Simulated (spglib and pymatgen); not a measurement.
```
CELL_PARAMETERS angstrom
      8.08762     0.00000     0.00000
      0.00000     4.99073     0.00000
     -0.07469     0.00000     9.24100
ATOMIC_POSITIONS crystal
  Sr 0.47680 0.00000 0.82330
  Sr 0.97860 0.00000 0.68280
  Sr 0.52420 0.50000 0.17370
  Sr 0.01710 0.50000 0.32060
  Sr 0.34820 0.00000 0.42390
  Ca 0.85390 0.00000 0.07240
  Ca 0.65020 0.50000 0.57570
  Ca 0.14670 0.50000 0.92660
  Si 0.23080 0.00000 0.09660
  Si 0.74260 0.00000 0.39430
  Si 0.76640 0.50000 0.89590
  Si 0.26470 0.50000 0.61410
```

### Question
Give it as an XYZ file.

### Answer

```xyz
12
Lattice="8.0876 0.0000 0.0000 0.0000 4.9907 0.0000 -0.0747 0.0000 9.2410" Properties=species:S:1:pos:R:3 pbc="T T T"
Sr     3.7947     0.0000     7.6081
Sr     7.8635     0.0000     6.3098
Sr     4.2266     2.4954     1.6052
Sr     0.1144     2.4954     2.9627
Sr     2.7844     0.0000     3.9173
Ca     6.9006     0.0000     0.6690
Ca     5.2156     2.4954     5.3200
Ca     1.1172     2.4954     8.5627
Si     1.8594     0.0000     0.8927
Si     5.9764     0.0000     3.6437
Si     6.1314     2.4954     8.2790
Si     2.0949     2.4954     5.6749
```

Structure: Materials Project mp-1218334, relaxed with DFT. By spglib and pymatgen, symprec 0.01 Å.
